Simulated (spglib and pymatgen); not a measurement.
**CaCu(GeO$_{3}$)$_{2}$ structure problem**

Space group C2/c (No. 15); a = 10.391 Å, b = 9.195 Å, c = 5.449 Å, α = 90.00°, β = 107.18°, γ = 90.00°

| atom | site | symmetry | x | y | z |
|---|---|---|---|---|---|
| Ca | 4e | 2 | 0.0000 | 0.6992 | 0.2500 |
| Cu | 4e | 2 | 0.0000 | 0.0976 | 0.2500 |
| Ge | 8f | 1 | 0.2176 | 0.4018 | 0.2882 |
| O | 8f | 1 | 0.1423 | 0.5295 | 0.0249 |
| O | 8f | 1 | 0.1407 | 0.2397 | 0.1614 |
| O | 8f | 1 | 0.1052 | 0.0933 | 0.6189 |

Question: With the formal charges Ca +2, Cu +2, Ge +4, O -2, give the electrostatic site potentials and the Ewald energy per formula unit.

Answer: Ewald energy -373.52 eV per CaCu(GeO3)2 (-36040 kJ/mol). Potentials: Ca (4e) -21.33 V, Cu (4e) -27.68 V, Ge (8f) -43.23 V, O (8f at 0.142, 0.529, 0.025) 28.13 V, O (8f at 0.141, 0.240, 0.161) 24.07 V, O (8f at 0.105, 0.093, 0.619) 23.60 V (zero of potential: the cell average). This is the point-charge term alone, without repulsion, polarisation or covalency.

Structure: Materials Project mp-6297, relaxed with DFT. By spglib and pymatgen, symprec 0.01 Å.
